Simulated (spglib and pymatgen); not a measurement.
Film: Cs2CeAgBr6, Fm-3m (No. 225), a = b = c = 11.5885 Å, α = β = γ = 90.00°.

Substrate: MgO, Fm-3m (No. 225), a = b = c = 4.1940 Å, α = β = γ = 90.00°; face (001).

Task: Find a small coincidence cell for low-index faces of Cs2CeAgBr6 on MgO (001), and its misfit.

Result: One answer among several that fit: lattice matching after Zur and McGill, cells up to 250 Å², about 3 % in length and 1 % in angle, strain as put on the film; geometry alone, chemistry at the interface ignored.

```json
[
 {"film face": "(001)", "film meshes": "1", "substrate meshes": "8", "area (Å²)": "70.4", "side 1 (Å)": "8.39", "side 2 (Å)": "8.39", "angle (°)": "90.0", "strain 1 (%)": "+2.4", "strain 2 (%)": "+2.4"},
 {"film face": "(110)", "film meshes": "none", "substrate meshes": "–", "area (Å²)": "–", "side 1 (Å)": "–", "side 2 (Å)": "–", "angle (°)": "–", "strain 1 (%)": "–", "strain 2 (%)": "–"},
 {"film face": "(111)", "film meshes": "3", "substrate meshes": "20", "area (Å²)": "175.9", "side 1 (Å)": "8.39", "side 2 (Å)": "21.39", "angle (°)": "78.7", "strain 1 (%)": "+2.4", "strain 2 (%)": "-1.4"},
 {"film face": "(211)", "film meshes": "none", "substrate meshes": "–", "area (Å²)": "–", "side 1 (Å)": "–", "side 2 (Å)": "–", "angle (°)": "–", "strain 1 (%)": "–", "strain 2 (%)": "–"}
]
```

MgO: Structure: Materials Project mp-1265, relaxed with DFT.

Coordinates from mp-1113262 of the Materials Project (computed, not measured). Analysis: spglib and pymatgen, 0.01 Å.
